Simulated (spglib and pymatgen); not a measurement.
Space group P2₁3 (No. 198); a = 6.2436 Å, b = 6.2436 Å, c = 6.2436 Å, α = 90.00°, β = 90.00°, γ = 90.00°

```tsv
atom	site	symmetry	x	y	z
Al	4a	.3.	0.0591	0.0591	0.0591
Cu	4a	.3.	0.6909	0.6909	0.6909
Cu	12b	1	0.1251	0.2000	0.4512
```

Question: Describe the stacking of atomic layers parallel to (110) and the surface mesh of an ideal cut.

Answer: Surface mesh 6.244 Å × 8.830 Å, angle 90.0°, area 55.13 Å². The stacking repeats (up to a lateral shift) every 4.415 Å. Layers (atoms within 0.1 Å grouped), per mesh:

```tsv
layer	height (Å)	atoms	gap to next (Å)
1	0.00	Cu2	0.25
2	0.25	Al Cu	0.52
3	0.77	Al Cu	0.33
4	1.11	Cu2	0.33
5	1.44	Cu	0.44
6	1.88	Cu2	0.44
7	2.31	Cu	0.33
8	2.65	Cu2	0.33
9	2.98	Al Cu	0.52
10	3.50	Cu Al	0.25
11	3.75	Cu2	0.67
```

Structure: Materials Project mp-1182885, relaxed with DFT. Analysis: spglib and pymatgen, 0.01 Å.
